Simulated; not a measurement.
F3Gd, multiplicity 8, geometry from GFN2-xTB (such geometries of metal compounds can be far from the true shape) (core potentials on Gd); BLYP/def2-SVP run with an electronic-structure code.

The input:
Input for the program:
```yaml
crystal:
  periodic: [false, false, false]
  atoms:
    - {symbol: Gd, position_ang: [0.16090987, -0.19183516, -0.35220894]}
    - {symbol: F, position_ang: [-1.72584718, -0.05273151, 0.73507864]}
    - {symbol: F, position_ang: [-0.65338502, 1.74166647, 0.24770069]}
    - {symbol: F, position_ang: [1.23498424, -0.32477386, 1.52181756]}
basis:
  gaussian:
    orbitals: def2-SVP
hamiltonian:
  xc: blyp
magnetization: {spin_polarized: true, initial_magnetization: 7}
scf: {lower_state_search: light}
```

The log (banner, timings and long lists left out):

```
Functional definition: BLYP
basis functions trapped inside cores are left out: 1
1153 factors; their error is unknown
mean field evaluation 1: about -28961.2855 eV, gradient 7.3e1 eV
mean field evaluation 2: about -27186.1228 eV, gradient 7.9e2 eV
mean field evaluation 4: about -28189.0610 eV, gradient 6.1e2 eV
mean field evaluation 8: about -28978.4743 eV, gradient 1.0e-1 eV
mean field evaluation 16: about -28965.5442 eV, gradient 6.6e1 eV
mean field evaluation 32: about -28975.7790 eV, gradient 1.8e-4 eV
mean field evaluation 64: about -28976.0978 eV, gradient 3.5e0 eV
mean field evaluation 96: about -28977.9476 eV, gradient 3.3e0 eV
mean field -28978.47458093 eV, -1064.9392985337 hartree, gradient 1.8e-5 eV, S^2 15.761603; 5 other end points of the search recorded, 0 dependent functions left out
reference -28978.47488713 eV, -1064.9393097862 hartree; 35, 28 occupied and 84, 91 virtual orbitals, 1153 factors
Total energy: -28978.47488713 eV, -1064.9393097862 hartree
```
